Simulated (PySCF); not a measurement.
Gas-phase reaction: 2 Si₂H₅ + 3 Cl₂ = 2 SiHCl₃ + 2 SiH₄

Computed with PySCF and rigid-rotor harmonic-oscillator thermochemistry at 1 bar. † marks an energy on the PBE0/def2-TZVP geometry and frequencies; other levels use their own. CCSD(T) freezes the core. 6-31G* has spherical d functions here. Open shells (unrestricted): Si₂H₅ (multiplicity 2); the rest are closed-shell singlets. B3LYP is the form with VWN-RPA correlation. Si₂H₅: computed as isolated molecules; such fragments, hydroxides, amides, oligomers or adducts are transient or little studied in the gas. CCSD(T) isn't extrapolated to the basis-set limit; its ΔH°(298 K) is -1369.5 kJ in def2-SVP and -1370.8 kJ in def2-TZVPP. The harmonic model lacks anharmonicity and excited electronic states, which grow with temperature; levels with a mode under 35 cm⁻¹ are left out. Internal rotation in Si₂H₅ is treated as a harmonic vibration of one conformer, which makes the entropy rough.

```csv
level,"ΔE electronic, kJ","ΔH°(298 K), kJ","ΔS°(298 K), J/K","ΔG°(1600 K), kJ"
B3LYP/6-31G*,-1323,-1307,-216,-950
B3LYP/def2-TZVP†,-1327,-1312,-214,-958
CCSD(T)/def2-SVP†,-1385,-1369,-214,-1015
CCSD(T)/def2-TZVPP†,-1386,-1371,-214,-1017
HF/6-31G*,-1375,-1359,-215,-1003
HF/def2-TZVP†,-1373,-1358,-214,-1004
M06-2X/def2-TZVP†,-1387,-1372,-214,-1017
PBE/def2-SVP,-1308,-1292,-217,-932
PBE/def2-TZVP†,-1282,-1266,-214,-912
PBE0/def2-SVP†,-1367,-1351,-214,-997
```
ΔH° is lowest at M06-2X/def2-TZVP† and highest at PBE/def2-TZVP†. No reference value is set beside these.
